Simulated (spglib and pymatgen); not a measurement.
This cell was written in a non-standard basis with a shifted origin.

```cif
data_Al2Ce4Ge12
_chemical_formula_sum 'Al2 Ce4 Ge12'
_space_group_name_H-M_alt 'P 1'
_space_group_IT_number 1
_cell_length_a 11.50117
_cell_length_b 12.98126
_cell_length_c 12.20255
_cell_angle_alpha 64.052
_cell_angle_beta 29.315
_cell_angle_gamma 39.740
loop_
_space_group_symop_operation_xyz
  'x, y, z'
loop_
_atom_site_label
_atom_site_type_symbol
_atom_site_fract_x
_atom_site_fract_y
_atom_site_fract_z
_atom_site_occupancy
Al1 Al 0.40163 0.97869 0.88249 1
Al2 Al 0.60511 0.77521 0.27977 1
Ce1 Ce 0.50879 0.37413 0.24210 1
Ce2 Ce 0.00575 0.87717 0.91496 1
Ce3 Ce 0.49795 0.37977 0.92016 1
Ce4 Ce 0.00099 0.87673 0.24730 1
Ge1 Ge 0.52309 0.42801 0.62642 1
Ge2 Ge 0.58832 0.79200 0.64335 1
Ge3 Ge 0.05217 0.32815 0.96507 1
Ge4 Ge 0.19599 0.75511 0.39428 1
Ge5 Ge 0.95457 0.42575 0.19719 1
Ge6 Ge 0.62791 0.75241 0.96476 1
Ge7 Ge 0.41842 0.96190 0.51891 1
Ge8 Ge 0.94927 0.43105 0.49667 1
Ge9 Ge 0.37883 0.00149 0.19750 1
Ge10 Ge 0.81075 0.99879 0.76798 1
Ge11 Ge 0.48365 0.32589 0.53584 1
Ge12 Ge 0.05747 0.32285 0.66559 1
```

Find the space group, the conventional cell and the occupied Wyckoff positions.

Monoclinic, point group 2/m, Pearson symbol mS36; the primitive cell holds 18 atoms. Sites, in one of the equivalent choices of origin:

Space group C2/m (No. 12); a = 8.4368 Å, b = 8.6352 Å, c = 10.6751 Å, α = γ = 90.00°, β = 101.61°

| atom | site | symmetry | x | y | z |
|---|---|---|---|---|---|
| Ce | 8j | 1 | 0.0849 | 0.2487 | 0.3364 |
| Al | 4i | m | 0.3004 | 0.5000 | 0.1986 |
| Ge | 4i | m | 0.1472 | 0.0000 | 0.5622 |
| Ge | 4i | m | 0.3614 | 0.0000 | 0.4155 |
| Ge | 8j | 1 | 0.2796 | 0.2146 | 0.1161 |
| Ge | 4i | m | 0.0673 | 0.0000 | 0.1161 |
| Ge | 4i | m | 0.4918 | 0.0000 | 0.1164 |

Coordinates from mp-1105912 of the Materials Project (computed, not measured). Worked out with spglib and pymatgen to 0.01 Å.
